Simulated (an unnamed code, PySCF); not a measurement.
Molecule: C2H8NSi (charge 0, doublet). It need not be the lowest isomer of its formula. SMILES: CN([SiH2])C
Geometry from a B3LYP-D3(BJ)/def2-TZVP (unnamed code) optimisation:
```
N
C 1 1.4498
H 2 1.0897 1 110.44
H 2 1.0959 3 108.05 1 120.66
H 2 1.0976 3 108.27 4 116.37
C 1 1.4498 2 113.73 3 178.90
H 6 1.0897 1 110.44 2 -178.90
H 6 1.0959 7 108.05 1 -120.66
H 6 1.0976 7 108.27 8 -116.37
Si 1 1.7311 2 122.01 3 -17.84
H 10 1.4930 1 106.32 2 40.26
H 10 1.4930 11 110.34 3 -140.38
```
Charge 0, spin multiplicity 2.


Wanted: enthalpy of formation at 298 K (from the atomisation energy, B3LYP-D3(BJ)/def2-TZVP harmonic zero-point and thermal terms from the unnamed code, and the atoms' enthalpies of formation in the G2/97 table, which holds older values for B and Si; no spin-orbit terms, and no core term in the frozen-core levels), in kcal/mol. Cores are frozen in the correlated levels unless marked. UHF or UKS for open shells. Spin-orbit coupling is left out. Non-relativistic. The coupled-cluster limit lacks core correlation, which all-electron functionals hold. CBS marks a two-point X^-3 extrapolation of the correlation energy; Hartree-Fock from the larger set. The bracket is a focal-point correction in the basis named.

```
level                                                                 program  enthalpy of formation at 298 K (kcal/mol)
-------------------------------------------------------------  --------------  -----------------------------------------
HF/6-31G                                                              unnamed                                      363.1
HF/aug-cc-pV(T+d)Z                                                    unnamed                                      296.1
HF-D4/def2-TZVPD                                                PySCF + dftd4                                      276.5
B3LYP/def2-TZVPD                                                      unnamed                                       33.5
r2SCANh-D4/def2-TZVPD                                         unnamed + dftd4                                       33.5
HSE06-D3(BJ)/def2-TZVPD                                       unnamed + dftd3                                       27.4
SCS-MP2/6-31G*                                                        unnamed                                      133.7
CCSD(T)/aug-cc-pV(D+d)Z                                               unnamed                                      100.0
CCSD(T)/cc-pV(T+d)Z                                                   unnamed                                       56.6
RI-MP2/CBS(cc-pV(T+d)Z,cc-pV(Q+d)Z)+[CCSD(T)-MP2]/cc-pV(T+d)Z         unnamed                                       30.5
```
